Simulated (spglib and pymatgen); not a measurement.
# LiFePO4 in Cmcm

Space group Cmcm (No. 63); a = 5.616 Å, b = 8.381 Å, c = 6.239 Å, α = 90.00°, β = 90.00°, γ = 90.00°

| atom | site | symmetry | x | y | z |
|---|---|---|---|---|---|
| Li | 4c | m2m | 0.0000 | 0.1635 | 0.2500 |
| Fe | 4b | 2/m.. | 0.0000 | 0.5000 | 0.0000 |
| P | 4c | m2m | 0.0000 | 0.1506 | 0.7500 |
| O | 8f | m.. | 0.0000 | 0.7457 | 0.0462 |
| O | 8g | ..m | 0.2773 | 0.4635 | 0.2500 |

**Question.** Do the factor-group analysis of the Γ-point phonons.

**Answer.** Point group mmm, 14 atoms in the primitive cell, 42 modes. Γ = 6Ag + 5B1g + 2B2g + 5B3g + 3Au + 7B1u + 8B2u + 6B3u. Acoustic: B1u + B2u + B3u. IR active: 6B1u + 7B2u + 5B3u. Raman active: 6Ag + 5B1g + 2B2g + 5B3g. Silent: 3Au. (Labels as in phonopy's character tables, standard setting.)

Coordinates from mp-18951 of the Materials Project (computed, not measured). Analysis: spglib and pymatgen, 0.01 Å.
